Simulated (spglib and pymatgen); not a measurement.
A powder of Ho(SiPt)$_{2}$ is tetragonal.

Simulated powder pattern, Ag Kα, λ = 0.560885 Å (kinematic, ideal powder, no thermal factors, no anomalous dispersion; the 18 strongest lines at most, above 1 %, up to 2θ = 30°):

```tsv
2θ (°)	I/Imax (%)
6.53	18
8.34	12
10.87	6.6
12.46	13
12.69	100
13.07	18
15.39	36
16.73	7.6
17.03	12
18.10	5.6
19.85	7.5
20.25	23
21.83	14
22.52	20
23.84	5.0
25.33	30
25.53	12
27.82	5.7
```

Q: Index the lines and give the lattice centring and cell parameters.

A: Centring I, a = 4.1887 Å, b = 4.1887 Å, c = 9.8538 Å, α = 90.00°, β = 90.00°, γ = 90.00°. Lines: 6.53° (002), 8.34° (101), 10.87° (110), 12.46° (103), 12.69° (112), 13.07° (004), 15.39° (200), 16.73° (202), 17.03° (114), 18.10° (105), 19.85° (213), 20.25° (204), 21.83° (220), 22.52° (116), 23.84° (215), 25.33° (312), 25.53° (224), 27.82° (314). The structure behind the pattern has space group I4/mmm (No. 139); the lines alone need not fix it.

The structure is the DFT-relaxed one (GGA, GGA+U or r2SCAN) of Materials Project entry mp-571665. Analysis: spglib and pymatgen, 0.01 Å.
